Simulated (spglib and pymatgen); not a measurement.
# TcF₄ structure problem

Space group Pbca (No. 61); a = 5.382 Å, b = 9.337 Å, c = 11.213 Å, α = 90.00°, β = 90.00°, γ = 90.00°

| atom | site | symmetry | x | y | z |
|---|---|---|---|---|---|
| Tc | 8c | 1 | 0.4065 | 0.1284 | 0.3274 |
| F | 8c | 1 | 0.0920 | 0.2395 | 0.3073 |
| F | 8c | 1 | 0.2187 | 0.0166 | 0.1941 |
| F | 8c | 1 | 0.0593 | 0.2482 | 0.0651 |
| F | 8c | 1 | 0.2596 | 0.0074 | 0.4359 |

Primitive lattice vectors (Å):
```
 5.3817   0.0000   0.0000
 0.0000   9.3373   0.0000
 0.0000   0.0000  11.2126
```

Q: Compute the reciprocal basis b1, b2, b3 (a_i·b_j = 2π δ_ij).

A: rows in 1/Å:
```
1.1675  0.0000  0.0000
0.0000  0.6729  0.0000
0.0000  0.0000  0.5604
```

Zone volume 0.4402 Å⁻³.

Q: Reduce the Γ-centred 8×5×4 Monkhorst–Pack mesh by symmetry and time reversal: how many points are left?

A: 45 of 160.

The structure is the DFT-relaxed one (GGA, GGA+U or r2SCAN) of Materials Project entry mp-1203061. Worked out with spglib and pymatgen to 0.01 Å.
